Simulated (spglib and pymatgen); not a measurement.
Space group Fd-3m, origin choice 1 (No. 227); a = b = c = 10.559 Å, α = β = γ = 90.00°

```csv
atom,site,symmetry,x,y,z
Eu,16c,.-3m,0.1250,0.1250,0.1250
Hf,16d,.-3m,0.6250,0.6250,0.6250
O,8a,-43m,0.0000,0.0000,0.0000
O,48f,2.mm,0.0000,0.0000,0.2915
```

Problem. What layers does a cut along (111) meet, and what is the surface unit cell?

Solution. Surface mesh 7.466 Å × 7.466 Å, angle 120.0°, area 48.28 Å². The stacking repeats (up to a lateral shift) every 6.096 Å. Layers (atoms within 0.1 Å grouped), per mesh:

```json
[
 {"layer": "1", "height (Å)": "0.00", "atoms": "O3", "formal charge": "-6", "gap to next (Å)": "0.25"},
 {"layer": "2", "height (Å)": "0.25", "atoms": "O", "formal charge": "-2", "gap to next (Å)": "0.76"},
 {"layer": "3", "height (Å)": "1.01", "atoms": "Eu3 Hf", "formal charge": "+13", "gap to next (Å)": "0.76"},
 {"layer": "4", "height (Å)": "1.78", "atoms": "O", "formal charge": "-2", "gap to next (Å)": "0.25"},
 {"layer": "5", "height (Å)": "2.03", "atoms": "O3", "formal charge": "-6", "gap to next (Å)": "1.52"},
 {"layer": "6", "height (Å)": "3.55", "atoms": "O3", "formal charge": "-6", "gap to next (Å)": "0.51"},
 {"layer": "7", "height (Å)": "4.06", "atoms": "Eu Hf3", "formal charge": "+15", "gap to next (Å)": "0.51"},
 {"layer": "8", "height (Å)": "4.57", "atoms": "O3", "formal charge": "-6", "gap to next (Å)": "1.52"}
]
```

With formal charges Eu +3, Hf +4, O -2: every repeat unit of whole layers carries a dipole, Tasker type III (polar); the ideal cut needs charge compensation.

Coordinates from mp-1191195 of the Materials Project (computed, not measured). Analysis: spglib and pymatgen, 0.01 Å.
